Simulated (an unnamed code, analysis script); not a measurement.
# Fixed-spin-moment curve of FeSb, part 2 of 2

Aim: the energy of FeSb as its total moment is fixed at a series of values, and its answer to a field.

unnamed code; PBE, PAW set soft_2.

So far. Step 7 (Total moment fixed at 0.85 μB): The energy is -115 meV from the state without spin, and the largest site carries 0.551 μB.

The database entry behind the starting cell differs from later determinations by our own check (0.1 to 0.3 % short, probably kX units), so it need not match the best structure at ambient conditions.

**8. Total moment fixed at 2.125 μB**

Level of this step: unnamed-code DFT, collinear, total moment fixed by two Fermi levels; PBE, PAW default (unnamed code).

input.yaml reads:

```yaml
crystal:
  lattice:
    - [4.06, 0.0, 0.0]
    - [-2.03, 3.5160631394, 0.0]
    - [0.0, 0.0, 5.13]
  atoms:
    - { symbol: Fe, position: [0.0, 0.0, 0.0], spin: 1.0625 }
    - { symbol: Fe, position: [0.0, 0.0, 0.5], spin: 1.0625 }
    - { symbol: Sb, position: [0.3333333333, 0.6666666667, 0.25] }
    - { symbol: Sb, position: [0.6666666667, 0.3333333333, 0.75] }
magnetization:
  spin_polarized: true
  initial_magnetization: 2.125
  spin_locking: { lock_magnetization: hard }
kpoints:
  mp_grid: { grid: [11, 11, 8] }
hamiltonian:
  xc: pbe
scf:
  occupations: { method: fermi_dirac, width: 0.05 }
  max_iter: 120
  convergence: { dr2_threshold: 1.0e-08 }
basis:
  ecutwfc: 420.0
```

The run is started by

```
$ dft run input.yaml --threads 1 --pin off --max-ram 2560MiB --backend cpu --events-out ev --progress --plain --runs-dir out
```

Numbers of over 12 decimals in the logs are rounded to 6 here.

What it wrote:

```text
[...]
Crystal: 4 atoms, lattice volume = 73.232 Å³
Basis set: ecut = 420 eV, 1421 PW (Γ)
Bands: 39, of which v1, the nominal top of the filled ones, is band 31 counted from 1 (30 counted from 0)
Symmetry: 24 space group operations
[...]
k-points: 80 of 968
[...]
Starting moments: Σ|m| = 2.125 μB on 2 of 4 sites
[...]
Absolute magnetization: 2.7653 μB (∫|ρ↑−ρ↓|, with the PAW one-centre terms)
[...]
Per-site moments (μB) at R_I (Å): [(1.205582, 1.0580625), (1.205582, 1.0580625), (-0.067772, 1.102181), (-0.067772, 1.102181)]
Free energy (F): -21929.745997 eV
[...]
Internal energy: -21929.715021 eV  (E = F + TS)
E sigma→0 (E₀):  -21929.730509 eV
Entropy (-TS):   -0.030976 eV (-7.744 meV/atom)
Fermi energy:    14.171744 (↑ 14.076471, ↓ 14.267017) eV
[...]
[key lines of the parts left out:]
SCF converged after 15 iterations
Magnetization: 2.1250 μB (32.0625 up, 29.9375 down)
```

Run time: 30 s. Hardware: 1 thread of Arm Neoverse V2, shared host; peak memory 0.59 GiB.

The energy is -313 meV from the state without spin, and the largest site carries 1.21 μB.

**9. Total moment fixed at 3.826 μB**

input.yaml, the sections that differ from step 8:

```yaml
crystal:
  lattice:
    - [4.06, 0.0, 0.0]
    - [-2.03, 3.5160631394, 0.0]
    - [0.0, 0.0, 5.13]
  atoms:
    - { symbol: Fe, position: [0.0, 0.0, 0.0], spin: 1.913 }
    - { symbol: Fe, position: [0.0, 0.0, 0.5], spin: 1.913 }
    - { symbol: Sb, position: [0.3333333333, 0.6666666667, 0.25] }
    - { symbol: Sb, position: [0.6666666667, 0.3333333333, 0.75] }
magnetization:
  spin_polarized: true
  initial_magnetization: 3.826
  spin_locking: { lock_magnetization: hard }
# kpoints, hamiltonian, scf, basis: as in step 8
```

What it wrote:

```text
[...]
Crystal: 4 atoms, lattice volume = 73.232 Å³
Basis set: ecut = 420 eV, 1421 PW (Γ)
Bands: 40, of which v1, the nominal top of the filled ones, is band 31 counted from 1 (30 counted from 0)
Symmetry: 24 space group operations
[...]
k-points: 80 of 968
[...]
Starting moments: Σ|m| = 3.826 μB on 2 of 4 sites
[...]
Absolute magnetization: 4.3380 μB (∫|ρ↑−ρ↓|, with the PAW one-centre terms)
[...]
Per-site moments (μB) at R_I (Å): [(1.985222, 1.0580625), (1.985222, 1.0580625), (-0.053463, 1.102181), (-0.053463, 1.102181)]
Free energy (F): -21929.734884 eV
[...]
Internal energy: -21929.693081 eV  (E = F + TS)
E sigma→0 (E₀):  -21929.713982 eV
Entropy (-TS):   -0.041803 eV (-10.451 meV/atom)
Fermi energy:    14.375278 (↑ 14.491753, ↓ 14.258803) eV
[...]
[key lines of the parts left out:]
SCF converged after 15 iterations
Magnetization: 3.8260 μB (32.9130 up, 29.0870 down)
```

Elapsed: 31 s, on 1 thread; peak memory 0.6 GiB.

The energy is -302 meV from the state without spin, and the largest site carries 1.99 μB.

5 more runs differ from these in the same keys alone and are tabled below.

**10. No field, tight threshold**

A field gives a second route to the same curve. A thousand tesla shift each spin by 58 meV, and the threshold is tightened so that small induced moments are resolved.

input.yaml reads:

```yaml
crystal:
  lattice:
    - [4.06, 0.0, 0.0]
    - [-2.03, 3.5160631394, 0.0]
    - [0.0, 0.0, 5.13]
  atoms:
    - { symbol: Fe, position: [0.0, 0.0, 0.0], spin: 1.6 }
    - { symbol: Fe, position: [0.0, 0.0, 0.5], spin: 1.6 }
    - { symbol: Sb, position: [0.3333333333, 0.6666666667, 0.25] }
    - { symbol: Sb, position: [0.6666666667, 0.3333333333, 0.75] }
magnetization:
  spin_polarized: true
kpoints:
  mp_grid: { grid: [11, 11, 8] }
hamiltonian:
  xc: pbe
scf:
  occupations: { method: fermi_dirac, width: 0.05 }
  max_iter: 120
  convergence: { dr2_threshold: 1.0e-10 }
basis:
  ecutwfc: 420.0
```

What it wrote:

```text
[...]
Crystal: 4 atoms, lattice volume = 73.232 Å³
Basis set: ecut = 420 eV, 1421 PW (Γ)
Bands: 40, of which v1, the nominal top of the filled ones, is band 31 counted from 1 (30 counted from 0)
Symmetry: 24 space group operations
[...]
k-points: 80 of 968
[...]
Starting moments: Σ|m| = 3.2 μB on 2 of 4 sites
[...]
SCF iter  18: F=-21929.783445 eV  HF=-21929.783445 eV  |F-HF|=3.64e-12  |Δ(HF+E_count)|=  3.64e-12  Δρ=5.24e-9 (↑4.05e-9 ↓5.24e-9)  dr2=5.82e-14  dr2_m=7.40e-16  M=2.943 μB ∫|m|=3.572 μB  ethr=1.00e-12  ⟨swp⟩=1.0  Hψ=13440  notcnv=0
SCF 1 converged in 18 iterations: F = -21929.783445 eV  dr2 = 5.82e-14
[...]
SCF converged after 18 iterations
Magnetization: 2.9429 μB (32.4715 up, 29.5285 down)
Absolute magnetization: 3.5739 μB (∫|ρ↑−ρ↓|, with the PAW one-centre terms)
[...]
Per-site moments (μB) at R_I (Å): [(1.595324, 1.0580625), (1.595324, 1.0580625), (-0.068363, 1.102181), (-0.068363, 1.102181)]
Free energy (F): -21929.783445 eV
[...]
Internal energy: -21929.742905 eV  (E = F + TS)
E sigma→0 (E₀):  -21929.763175 eV
Entropy (-TS):   -0.040540 eV (-10.135 meV/atom)
Fermi energy:    14.269197 eV
[...]
```

Run time: 35 s. Hardware: 1 thread; peak memory 0.61 GiB.

The net moment is 2.94 μB a cell.

**11. Field of 1500 T**

Edit input.yaml of step 10 so:

```diff
@@ -12,2 +12,3 @@
   spin_polarized: true
+  magnetic_field: 1500.0
 kpoints:
```

What it wrote:

```text
[...]
Crystal: 4 atoms, lattice volume = 73.232 Å³
Basis set: ecut = 420 eV, 1421 PW (Γ)
Bands: 40, of which v1, the nominal top of the filled ones, is band 31 counted from 1 (30 counted from 0)
Symmetry: 24 space group operations
[...]
k-points: 80 of 968
[...]
Starting moments: Σ|m| = 3.2 μB on 2 of 4 sites
[...]
Absolute magnetization: 4.1510 μB (∫|ρ↑−ρ↓|, with the PAW one-centre terms)
[...]
Per-site moments (μB) at R_I (Å): [(1.887814, 1.0580625), (1.887814, 1.0580625), (-0.058334, 1.102181), (-0.058334, 1.102181)]
Free energy (F): -21930.070635 eV
[...]
Internal energy: -21930.031039 eV  (E = F + TS)
E sigma→0 (E₀):  -21930.050837 eV
Entropy (-TS):   -0.039596 eV (-9.899 meV/atom)
Fermi energy:    14.351116 eV
[...]
[key lines of the parts left out:]
SCF converged after 16 iterations
Magnetization: 3.6004 μB (32.8002 up, 29.1998 down)
```

It took 27 s on 1 thread; peak memory 0.58 GiB.

The net moment is 3.6 μB a cell.

2 more runs differ from these in the same keys alone and are tabled below.

**12. Side runs that gave no result**

| changed | outcome |
| --- | --- |
| scf.occupations | refused or stopped by the program |

**13. Analysis**

The energy less the state without spin by total moment:

```tsv
total moment (μB/cell)	energy less the state without spin (meV/cell)
0.00	0
0.42	-36.7
0.85	-115
1.27	-194
1.70	-263
2.12	-313
2.55	-343
2.98	-350
3.40	-339
3.83	-302
```

The field that holds a moment is half the difference of the two Fermi levels over μB.

The field that holds the moment by total moment:

```tsv
total moment (μB/cell)	field that holds the moment (T)
0.42	-2686
0.85	-3343
1.27	-3100
1.70	-2421
2.12	-1646
2.55	-695
2.98	58.8
3.40	913
3.83	2012
```

Site moments:

```tsv
total (μB)	Fe no. 1 (μB)	Fe no. 2 (μB)	Sb no. 3 (μB)	Sb no. 4 (μB)
0.425	0.2948	0.2948	-0.03	-0.03
0.85	0.5508	0.5508	-0.049	-0.049
1.275	0.7798	0.7798	-0.059	-0.059
1.7	0.9958	0.9958	-0.0645	-0.0645
2.125	1.206	1.206	-0.0678	-0.0678
2.55	1.411	1.411	-0.0697	-0.0697
2.976	1.61	1.61	-0.0681	-0.0681
3.401	1.8	1.8	-0.0621	-0.0621
3.826	1.985	1.985	-0.0535	-0.0535
```

Total moment against field:

```tsv
field (T)	total moment (μB/cell)
0	2.94
300	3.10
600	3.26
1500	3.60
```

Three Landau terms miss the curve as a whole or at its small-moment end, and no Stoner analysis is made here.

**14. Outcome**

```yaml
state_of_the_free_run: ferromagnetic
net_moment_of_the_free_run: 2.94 μB
energy_of_the_free_run_from_the_state_without_spin: -350 meV a cell
lowest_of_the_fixed_moments_tried: M = 2.976 μB, -350 meV
dm_db_between_0_and_300_t: 0.538 μB a cell per 1000 T
```

At this level the system is magnetic: the free run keeps 1.60 μB on the largest site. No other order was typed. Among the fixed moments, E(M) falls 350 meV below the state without spin and is lowest near 2.976 μB on this grid. The field acts on spins alone. The 13 fixed-moment and field runs took 6.9 min of wall time, added up. Energies are free energies at a smearing of 0.05 eV, and with partly filled levels differences shift, at times strongly, as the smearing goes to zero.

[Logs and program files are shortened in this print: banners, set-up blocks, solver, clock and traceback lines can be left out without a mark of their own.]

[Logs are printed without paths, hosts, clocks, repeated set-up lines and the standing remarks that a program may print on its own settings, such as how far it seeks lower states.]

[Hosts, paths, dates, database ids (printed as entryN), source tags and the programs' standing remarks are cut or masked in the printed files.]
